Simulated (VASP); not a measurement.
# CrTe2 with PBEsol + D3(BJ) + U: from relaxation to properties, part 7 of 11

Aim: relax CrTe2, then compute properties on the relaxed cell. The start is a computed cell from the Materials Project.

VASP 6.6.1, plane waves and PAW; the level of theory is named at each step.

Still holding for the runs below: The magnetic order is the lowest of the few collinear ones that converged above; longer or canted patterns were not tried. The cell is doubled for it, so bands and modes from the zone boundary of the chemical cell fold onto Γ and the labels are those of the larger cell. The k-mesh is coarse for a metal. A U on the itinerant d states of such a compound is hard to justify; it moves the bands at the Fermi level and favours large moments.

So far. Step 7 (Full relaxation (PBEsol + D3(BJ) + U)): It ends with a largest force of 0.005 eV/Å and a pressure of 0.01 GPa. Step 8 (Second relaxation): It ends with a largest force of 0.002 eV/Å and a pressure of 0.00 GPa. The volume moved by only 0.12 %, so the volume is settled. The relaxed cell has a = 3.847, c = 5.615 Å (conventional setting).

**9. Single point with fields (PBEsol + D3(BJ) + U)**

Level of this step: PBEsol with D3(BJ), DFT+U (Cr d 4 eV), spin-polarised from an antiferromagnetic start; plane waves and PAW (Cr_pv, Te) (VASP).

The relaxed cell gets a fresh self-consistent run, on a basis set for its own volume, to fix the density and to check the remaining stress.

File INCAR:

```
SYSTEM = CrTe2
PREC = Accurate
ENCUT = 400
EDIFF = 1E-06
NELM = 100
ISMEAR = 0
SIGMA = 0.05
LREAL = .FALSE.
ALGO = Normal
GGA = PS
IVDW = 12
NBANDS = 33
ISPIN = 2
MAGMOM = 3.46 -3.46 -0.24 0.24 -0.24 0.24
LDAU = .TRUE.
LDAUTYPE = 2
LDAUL = 2 -1
LDAUU = 4 0
LDAUJ = 0 0
LDAUPRINT = 1
LASPH = .TRUE.
LMAXMIX = 4
LORBIT = 11
LWAVE = .FALSE.
LCHARG = .TRUE.
ISIF = 2
LELF = .TRUE.
LVHAR = .TRUE.
```

File POSCAR:

```
CrTe2
1.0
    3.8474752635      0.0000000000      0.0000000000
   -1.9237376318      3.3320113187      0.0000000000
    0.0000000000      0.0000000000     11.2292392078
Cr Te
2 4
Direct
    0.0000000000      0.0000000000      0.2500000000
    0.0000000000      0.0000000000      0.7500000000
    0.3333333300      0.6666666700      0.1123080969
    0.3333333300      0.6666666700      0.6123080969
    0.6666666700      0.3333333300      0.3876919031
    0.6666666700      0.3333333300      0.8876919031
```

File KPOINTS:

```
Automatic mesh
0
Gamma
8 8 3
0 0 0
```

Potentials, in the order of the species: Cr_pv and Te (PBE family, release 64).

Launch:

```bash
> mpirun -np 8 vasp_std
```

Output:

```text
[banner, memory and clock lines left out]
running    8 mpi-ranks, on    1 nodes
 distrk:  each k-point on    8 cores,    1 groups
 distr:  one band on    1 cores,    8 groups

 POSCAR found type information on POSCAR CrTe
 POSCAR found :  2 types and       6 ions
 [... a notice as in an earlier step ...]

 [... a notice as in an earlier step ...]

 LDA part: xc-table for (Slater+PW92), standard interpolation
|                                                                             |
|           W    W    AA    RRRRR   N    N  II  N    N   GGGG   !!!           |
|           W    W   A  A   R    R  NN   N  II  NN   N  G    G  !!!           |
|           W    W  A    A  R    R  N N  N  II  N N  N  G       !!!           |
|           W WW W  AAAAAA  RRRRR   N  N N  II  N  N N  G  GGG   !            |
|           WW  WW  A    A  R   R   N   NN  II  N   NN  G    G                |
|           W    W  A    A  R    R  N    N  II  N    N   GGGG   !!!           |
|                                                                             |
|     The number of bands has been changed from the values supplied in        |
|     The orbitals not found in the WAVECAR file will be initialized with     |
|     random numbers, which is usually adequate. For correlated               |
|     calculations, however, you should redo the groundstate calculation.     |
|     I found NBANDS = 33. Now, NBANDS = 40.                                  |
|                                                                             |

 POSCAR, INCAR and KPOINTS ok, starting setup
 FFT: planning ... GRIDC
 FFT: planning ... GRID_SOFT
 FFT: planning ... GRID
 WAVECAR not read
 entering main loop
       N       E                     dE             d eps       ncg     rms          rms(c)
DAV:   1     0.329468318972E+03    0.32947E+03   -0.19955E+04  4560   0.901E+02
DAV:   2    -0.820784005693E+01   -0.33768E+03   -0.31783E+03  4352   0.256E+02
DAV:   3    -0.295526296157E+02   -0.21345E+02   -0.20616E+02  4872   0.673E+01
DAV:   4    -0.300490617359E+02   -0.49643E+00   -0.49490E+00  4600   0.102E+01
DAV:   5    -0.300668730221E+02   -0.17811E-01   -0.17809E-01  6008   0.194E+00    0.210E+01
DAV:   6    -0.356655709114E+02   -0.55987E+01   -0.31667E+01  4248   0.475E+01    0.285E+01
DAV:   7    -0.296920855872E+02    0.59735E+01   -0.15846E+01  4672   0.403E+01    0.849E+00
DAV:   8    -0.300396885709E+02   -0.34760E+00   -0.15068E+00  4720   0.485E+00    0.474E+00
DAV:   9    -0.300612189178E+02   -0.21530E-01   -0.25394E-01  5472   0.288E+00    0.250E+00
DAV:  10    -0.300953696577E+02   -0.34151E-01   -0.81641E-02  4792   0.222E+00    0.187E+00
DAV:  11    -0.301257428302E+02   -0.30373E-01   -0.30099E-02  5256   0.112E+00    0.108E+00
DAV:  12    -0.301197959103E+02    0.59469E-02   -0.10773E-02  5280   0.939E-01    0.569E-01
DAV:  13    -0.301190452280E+02    0.75068E-03   -0.51427E-03  5176   0.590E-01    0.299E-01
DAV:  14    -0.301196362373E+02   -0.59101E-03   -0.23850E-03  5168   0.289E-01    0.715E-02
DAV:  15    -0.301197451643E+02   -0.10893E-03   -0.25460E-04  4656   0.108E-01    0.340E-02
DAV:  16    -0.301197581322E+02   -0.12968E-04   -0.23956E-05  5080   0.278E-02    0.249E-02
DAV:  17    -0.301197628851E+02   -0.47530E-05   -0.43726E-06  4968   0.122E-02    0.184E-02
DAV:  18    -0.301197647663E+02   -0.18812E-05   -0.19010E-06  4032   0.889E-03    0.410E-03
DAV:  19    -0.301197650764E+02   -0.31009E-06   -0.67576E-07  2888   0.443E-03
   1 F= -.33197476E+02 E0= -.33196367E+02  d E =-.221854E-02  mag=     0.0000
```

Elapsed: 51 s, on 8 MPI ranks of Intel Xeon Platinum 8259CL at 2.50GHz (Skylake/Cascade Lake), shared host; peak memory 1.4 GiB.

Parts of OUTCAR (step 9):

```text
   k-points           NKPTS =     25   k-points in BZ     NKDIM =     25   number of bands    NBANDS=     40

   ENCUT  =  400.0 eV  29.40 Ry    5.42 a.u.   6.27  6.27 18.31*2*pi/ulx,y,z

   NELECT =      48.0000    total number of electrons

atom =   1  type =  1  l = 2

 onsite density matrix

spin component  1

  0.8007 -0.0000  0.0000 -0.1290  0.0000
 -0.0000  0.6803 -0.0000 -0.0000 -0.1290
  0.0000 -0.0000  0.8734 -0.0000  0.0000
 -0.1290 -0.0000 -0.0000  0.6803  0.0000
  0.0000 -0.1290  0.0000  0.0000  0.8007

spin component  2

  0.0616  0.0000  0.0000  0.0523 -0.0000
  0.0000  0.1050  0.0000 -0.0000  0.0523
  0.0000  0.0000  0.0225  0.0000  0.0000
  0.0523 -0.0000  0.0000  0.1050 -0.0000
 -0.0000  0.0523  0.0000 -0.0000  0.0616

 occupancies and eigenvectors

  o =  0.0225  v =  0.0000  0.0000  0.0000  0.0000  0.0000 -0.0000  0.0000  1.0000  0.0000 -0.0000      0.0000  0.0000  0.0000  0.0000  0.0000  0.0000  0.0000  0.0000  0.0000  0.0000
  o =  0.0267  v =  0.0000  0.0000  0.0000  0.0000  0.0000 -0.7974  0.1578 -0.0000  0.5323 -0.2364      0.0000  0.0000  0.0000  0.0000  0.0000  0.0000  0.0000  0.0000  0.0000  0.0000
  o =  0.0267  v =  0.0000  0.0000  0.0000  0.0000  0.0000 -0.2364 -0.5323  0.0000  0.1578  0.7974      0.0000  0.0000  0.0000  0.0000  0.0000  0.0000  0.0000  0.0000  0.0000  0.0000
  o =  0.1399  v =  0.0000  0.0000  0.0000  0.0000  0.0000 -0.5322 -0.2368 -0.0000 -0.7973 -0.1580      0.0000  0.0000  0.0000  0.0000  0.0000  0.0000  0.0000  0.0000  0.0000  0.0000
  o =  0.1399  v =  0.0000  0.0000  0.0000  0.0000  0.0000  0.1580 -0.7973 -0.0000  0.2368 -0.5322      0.0000  0.0000  0.0000  0.0000  0.0000  0.0000  0.0000  0.0000  0.0000  0.0000
  o =  0.5981  v =  0.5150  0.2401 -0.0000  0.8086  0.1529  0.0000  0.0000  0.0000  0.0000  0.0000      0.0000  0.0000  0.0000  0.0000  0.0000  0.0000  0.0000  0.0000  0.0000  0.0000
  o =  0.5981  v =  0.1529 -0.8086  0.0000  0.2401 -0.5150  0.0000  0.0000  0.0000  0.0000  0.0000      0.0000  0.0000  0.0000  0.0000  0.0000  0.0000  0.0000  0.0000  0.0000  0.0000
  o =  0.8734  v =  0.0000 -0.0000 -1.0000 -0.0000  0.0000  0.0000  0.0000  0.0000  0.0000  0.0000      0.0000  0.0000  0.0000  0.0000  0.0000  0.0000  0.0000  0.0000  0.0000  0.0000
  o =  0.8829  v =  0.8086 -0.1529  0.0000 -0.5150  0.2401  0.0000  0.0000  0.0000  0.0000  0.0000      0.0000  0.0000  0.0000  0.0000  0.0000  0.0000  0.0000  0.0000  0.0000  0.0000
  o =  0.8829  v = -0.2401 -0.5150  0.0000  0.1529  0.8086  0.0000  0.0000  0.0000  0.0000  0.0000      0.0000  0.0000  0.0000  0.0000  0.0000  0.0000  0.0000  0.0000  0.0000  0.0000

atom =   2  type =  1  l = 2

 onsite density matrix

spin component  1

spin component  2

 occupancies and eigenvectors

  o =  0.0225  v = -0.0000  0.0000  1.0000  0.0000 -0.0000  0.0000  0.0000  0.0000  0.0000  0.0000      0.0000  0.0000  0.0000  0.0000  0.0000  0.0000  0.0000  0.0000  0.0000  0.0000
  o =  0.0267  v = -0.7974  0.1578 -0.0000  0.5323 -0.2364  0.0000  0.0000  0.0000  0.0000  0.0000      0.0000  0.0000  0.0000  0.0000  0.0000  0.0000  0.0000  0.0000  0.0000  0.0000
  o =  0.0267  v = -0.2364 -0.5323  0.0000  0.1578  0.7974  0.0000  0.0000  0.0000  0.0000  0.0000      0.0000  0.0000  0.0000  0.0000  0.0000  0.0000  0.0000  0.0000  0.0000  0.0000
  o =  0.1399  v = -0.5322 -0.2368 -0.0000 -0.7973 -0.1580  0.0000  0.0000  0.0000  0.0000  0.0000      0.0000  0.0000  0.0000  0.0000  0.0000  0.0000  0.0000  0.0000  0.0000  0.0000
  o =  0.1399  v =  0.1580 -0.7973 -0.0000  0.2368 -0.5322  0.0000  0.0000  0.0000  0.0000  0.0000      0.0000  0.0000  0.0000  0.0000  0.0000  0.0000  0.0000  0.0000  0.0000  0.0000
  o =  0.5981  v =  0.0000  0.0000  0.0000  0.0000  0.0000  0.5150  0.2401 -0.0000  0.8086  0.1529      0.0000  0.0000  0.0000  0.0000  0.0000  0.0000  0.0000  0.0000  0.0000  0.0000
  o =  0.5981  v =  0.0000  0.0000  0.0000  0.0000  0.0000  0.1529 -0.8086  0.0000  0.2401 -0.5150      0.0000  0.0000  0.0000  0.0000  0.0000  0.0000  0.0000  0.0000  0.0000  0.0000
  o =  0.8734  v =  0.0000  0.0000  0.0000  0.0000  0.0000  0.0000 -0.0000 -1.0000 -0.0000  0.0000      0.0000  0.0000  0.0000  0.0000  0.0000  0.0000  0.0000  0.0000  0.0000  0.0000
  o =  0.8829  v =  0.0000  0.0000  0.0000  0.0000  0.0000  0.8086 -0.1529  0.0000 -0.5150  0.2401      0.0000  0.0000  0.0000  0.0000  0.0000  0.0000  0.0000  0.0000  0.0000  0.0000
  o =  0.8829  v =  0.0000  0.0000  0.0000  0.0000  0.0000 -0.2401 -0.5150  0.0000  0.1529  0.8086      0.0000  0.0000  0.0000  0.0000  0.0000  0.0000  0.0000  0.0000  0.0000  0.0000

 E-fermi :   7.3429

 spin component 1
 k-point     1 :       0.0000    0.0000    0.0000
  band No.  band energies     occupation
    ...
     16       5.2090      1.00000
     17       5.2395      1.00000
     18       6.3744      1.00000
     19       6.3744      1.00000
     20       6.4393      1.00000
     21       7.5888      0.00000
     22       7.5888      0.00000
     23       8.3900      0.00000
     24       8.3900      0.00000
     25       9.5886      0.00000
    ...

 k-point     2 :       0.1250   -0.0000    0.0000
  band No.  band energies     occupation
    ...
     17       5.2894      1.00000
     18       5.7439      1.00000
     19       6.2618      1.00000
     20       6.3195      1.00000
     21       7.0318      1.00000
     22       7.3682      0.23675
     23       7.6507      0.00000
     24       7.9600      0.00000
     25       8.4835      0.00000
     26       9.6412      0.00000
    ...

 Edisp (eV)   -3.07771

  Total       0.05495     0.05495    -0.01010    -0.00000     0.00000    -0.00000
  in kB       0.61154     0.61154    -0.11238    -0.00000     0.00000    -0.00000
  external pressure =        0.37 kB  Pullay stress =        0.00 kB

 POSITION                                       TOTAL-FORCE (eV/Angst)
 -----------------------------------------------------------------------------------
      0.00000      0.00000      2.80731        -0.000000      0.000000      0.000000
      0.00000      0.00000      8.42193        -0.000000     -0.000000      0.000000
     -0.00000      2.22134      1.26113        -0.000000      0.000000     -0.001633
     -0.00000      2.22134      6.87575        -0.000000     -0.000000     -0.001633
      1.92374      1.11067      4.35349         0.000000      0.000000      0.001633
      1.92374      1.11067      9.96810         0.000000     -0.000000      0.001633
 -----------------------------------------------------------------------------------
    total drift:                               -0.000000     -0.000000      0.000000

  FREE ENERGIE OF THE ION-ELECTRON SYSTEM (eV)
  ---------------------------------------------------
  free  energy   TOTEN  =       -33.1974764251 eV

  energy  without entropy=      -33.1952578873  energy(sigma->0) =      -33.19636716

 magnetization (x)
# of ion       s       p       d       tot
------------------------------------------
    1        0.048   0.040   3.467   3.555
    2       -0.048  -0.040  -3.467  -3.555
    3        0.001  -0.237   0.011  -0.226
    4       -0.001   0.237  -0.011   0.226
    5        0.001  -0.237   0.011  -0.226
    6       -0.001   0.237  -0.011   0.226
--------------------------------------------------
tot          0.000   0.000   0.000   0.000

[... 3 parts as in an earlier step ...]

[... 12 further parts left out ...]
```

With spin, VASP writes an ELF for each channel.

This step gave:

```
SCF cycles : 19
bands      : 40
pressure   : 0.03702 GPa
```

Valence electrons inside each PAW sphere by angular momentum. Sphere charges, by row:

| atom | s (e) | p (e) | d (e) | tot (e) |
| --- | --- | --- | --- | --- |
| Cr1 | 0.277 | 6.24 | 4.166 | 10.68 |
| Cr2 | 0.277 | 6.24 | 4.166 | 10.68 |
| Te3 | 1.392 | 1.957 | 0.045 | 3.395 |
| Te4 | 1.392 | 1.957 | 0.045 | 3.395 |
| Te5 | 1.392 | 1.957 | 0.045 | 3.395 |
| Te6 | 1.392 | 1.957 | 0.045 | 3.395 |

Spin density in the ac plane at fractional y = 0.000, with atoms of Cr within 0.2 Å of it.

Ten even steps from '_' (-3.7 e/Å³) to '@' (3.7 e/Å³), each cell a mean:
```
++++++++++++++++++++++++++++
++++++++++++++++++++++++++++
======++++++++++++++++++====
========++++++++++++========
----========++++++========--
__..--======++++========--..
..::========++++++======--::
==========++++++++++========
========++++++++++++++======
==++++++++++++++++++++++++++
++++++++++++++++++++++++++++
++++++++++++++++++++++++++++
++++++++++++++++++++++++++++
++++++++==============++++++
++++++++============++++++++
++++++++++========++++++++++
****++++++++++++++++++++++**
@@%%**++++++++++++++++++##%%
%%##++++++++++++++++++++**##
++++++++++++======++++++++++
++++++++++==========++++++++
++++++++==============++++++
++++++++============++++++++
++++++++++++++++++++++++++++
```
Columns run along a (3.8 Å), rows up along c (11.2 Å). Atoms in or near the plane, at fractional coordinates: Cr at (0.00, 0.25), Cr at (0.00, 0.75).

Valence density in the ac plane at fractional y = 0.000, with atoms of Cr within 0.2 Å of it. It is the smooth field of the valence electrons, not physical close to the nuclei.

Ten steps, logarithmic in the rise over the least value, from '_' (0 e/Å³) to '@' (11 e/Å³), each cell a mean:
```
________......::......______
______....::::::::::....____
........::::::::::::::......
::::::::::::::::::::::::::::
##**==::::::::::::::::--++##
@@@@##==::..........::++%%@@
@@%%**--::..........::==##@@
++++--::::::::::::::::::==++
......::::::::::::::::......
____....::::::::::::......__
______....::::::::....______
________............________
________..............______
______....::::::::::....____
........::::::::::::::......
::::::::::::::::::::::::::::
####==::::::::::::::::--++##
@@@@##==::..........::++%%@@
@@%%**--::..........::==##@@
++==--::::::::::::::::::--++
......::::::::::::::::......
____....::::::::::::......__
______....::::::::....______
________............________
```
Columns run along a (3.8 Å), rows up along c (11.2 Å). Atoms in or near the plane, at fractional coordinates: Cr at (0.00, 0.25), Cr at (0.00, 0.75).

ELF of up spins in the ac plane at fractional y = 0.000, with atoms of Cr within 0.2 Å of it. It is the smooth field of the valence electrons, not physical close to the nuclei.

Ten even steps from '0' (0.02) to '9' (0.78), each cell a mean:
```
00013455542100
01246899986310
11368999997521
11247899986311
33213566652123
01321233221231
12321344421232
32125778764212
11358999997421
11358999997521
00135788764210
00012344431000
00013455542100
01246899986310
11368999997521
11247999986311
33213566642123
01321233221231
12321344321232
32125788764212
11358999997421
11358999997521
00135778764210
00012344431000
```
Columns run along a (3.8 Å), rows up along c (11.2 Å). Atoms in or near the plane, at fractional coordinates: Cr at (0.00, 0.25), Cr at (0.00, 0.75).

In this run the pressure is 0.04 GPa, small enough to go on.

[end of part 7 of 11]

[Lines on the potential files, build, host, timing and source positions are cut from VASP's logs without a mark.]

[Logs are printed without paths, hosts, clocks, repeated set-up lines and the standing remarks that a program may print on its own settings, such as how far it seeks lower states.]

[Hosts, paths, dates, database ids (printed as entryN), source tags and the programs' standing remarks are cut or masked in the printed files.]

[A measured line is paired with the nearest computed mode of its activity, which favours agreement.]

[In band tables of VASP the shares of atoms and orbitals are scaled to a sum of 1 inside the atoms' spheres.]
